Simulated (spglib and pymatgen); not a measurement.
**CsPPbSe4 in Pnma**

Space group Pnma (No. 62); a = 18.878 Å, b = 7.221 Å, c = 6.772 Å, α = β = γ = 90.00°

| atom | site | symmetry | x | y | z |
|---|---|---|---|---|---|
| Cs | 4c | .m. | 0.2075 | 0.2500 | 0.5496 |
| P | 4c | .m. | 0.0946 | 0.7500 | 0.2820 |
| Pb | 4c | .m. | 0.4818 | 0.2500 | 0.2902 |
| Se | 4c | .m. | 0.3416 | 0.2500 | 0.0556 |
| Se | 8d | 1 | 0.1165 | 0.5018 | 0.0973 |
| Se | 4c | .m. | 0.0202 | 0.2500 | 0.6486 |

Expand the sites to the full conventional cell.

28 atoms, in fractional coordinates:

```json
[
 {"atom": "Cs", "x": "0.2075", "y": "0.2500", "z": "0.5496"},
 {"atom": "Cs", "x": "0.2925", "y": "0.7500", "z": "0.0496"},
 {"atom": "Cs", "x": "0.7075", "y": "0.2500", "z": "0.9504"},
 {"atom": "Cs", "x": "0.7925", "y": "0.7500", "z": "0.4504"},
 {"atom": "P", "x": "0.0946", "y": "0.7500", "z": "0.2820"},
 {"atom": "P", "x": "0.4054", "y": "0.2500", "z": "0.7820"},
 {"atom": "P", "x": "0.5946", "y": "0.7500", "z": "0.2180"},
 {"atom": "P", "x": "0.9054", "y": "0.2500", "z": "0.7180"},
 {"atom": "Pb", "x": "0.0182", "y": "0.7500", "z": "0.7902"},
 {"atom": "Pb", "x": "0.4818", "y": "0.2500", "z": "0.2902"},
 {"atom": "Pb", "x": "0.5182", "y": "0.7500", "z": "0.7098"},
 {"atom": "Pb", "x": "0.9818", "y": "0.2500", "z": "0.2098"},
 {"atom": "Se", "x": "0.1584", "y": "0.7500", "z": "0.5556"},
 {"atom": "Se", "x": "0.3416", "y": "0.2500", "z": "0.0556"},
 {"atom": "Se", "x": "0.6584", "y": "0.7500", "z": "0.9444"},
 {"atom": "Se", "x": "0.8416", "y": "0.2500", "z": "0.4444"},
 {"atom": "Se", "x": "0.1165", "y": "0.5018", "z": "0.0973"},
 {"atom": "Se", "x": "0.1165", "y": "0.9982", "z": "0.0973"},
 {"atom": "Se", "x": "0.3835", "y": "0.0018", "z": "0.5973"},
 {"atom": "Se", "x": "0.3835", "y": "0.4982", "z": "0.5973"},
 {"atom": "Se", "x": "0.6165", "y": "0.5018", "z": "0.4027"},
 {"atom": "Se", "x": "0.6165", "y": "0.9982", "z": "0.4027"},
 {"atom": "Se", "x": "0.8835", "y": "0.0018", "z": "0.9027"},
 {"atom": "Se", "x": "0.8835", "y": "0.4982", "z": "0.9027"},
 {"atom": "Se", "x": "0.0202", "y": "0.2500", "z": "0.6486"},
 {"atom": "Se", "x": "0.4798", "y": "0.7500", "z": "0.1486"},
 {"atom": "Se", "x": "0.5202", "y": "0.2500", "z": "0.8514"},
 {"atom": "Se", "x": "0.9798", "y": "0.7500", "z": "0.3514"}
]
```

The structure is the DFT-relaxed one (GGA, GGA+U or r2SCAN) of Materials Project entry mp-1193277. (spglib and pymatgen; tolerance 0.01 Å.)
